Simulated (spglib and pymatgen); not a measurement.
**Sr8Rh5: a form to analyse**

The cell below is in an arbitrary setting: basis, origin, orientation and order of atoms are not standard.

```
CELL_PARAMETERS angstrom
      0.00000     7.25873    -7.25873
     -7.25873     7.25873     7.25873
      0.00000     7.25873     0.00000
ATOMIC_POSITIONS crystal
  Rh 0.26803 0.82396 0.24381
  Rh 0.76803 0.82396 0.74381
  Rh 0.76803 0.82396 0.24381
  Rh 0.76803 0.32396 0.74381
  Rh 0.26803 0.32396 0.74381
  Sr 0.26575 0.07282 0.74837
  Sr 0.76803 0.07282 0.74381
  Sr 0.76803 0.07282 0.24609
  Sr 0.27031 0.57510 0.73925
  Sr 0.26575 0.07282 0.24609
  Sr 0.27031 0.57510 0.24153
  Sr 0.76803 0.57510 0.74381
  Sr 0.76803 0.57510 0.24153
```

What is the symmetry of this crystal? Give space group, standard cell and sites.

Cubic, point group m-3m, Pearson symbol cP13; the primitive cell holds 13 atoms. Sites, in one of the equivalent choices of origin:

Space group Pm-3m (No. 221); a = 7.259 Å, b = 7.259 Å, c = 7.259 Å, α = 90.00°, β = 90.00°, γ = 90.00°

```json
[
 {"atom": "Sr", "site": "8g", "symmetry": ".3m", "x": "0.2511", "y": "0.2511", "z": "0.2511"},
 {"atom": "Rh", "site": "1a", "symmetry": "m-3m", "x": "0.0000", "y": "0.0000", "z": "0.0000"},
 {"atom": "Rh", "site": "3c", "symmetry": "4/mm.m", "x": "0.0000", "y": "0.5000", "z": "0.5000"},
 {"atom": "Rh", "site": "1b", "symmetry": "m-3m", "x": "0.5000", "y": "0.5000", "z": "0.5000"}
]
```

Coordinates from mp-1103521 of the Materials Project (computed, not measured). Analysis: spglib and pymatgen, 0.01 Å.
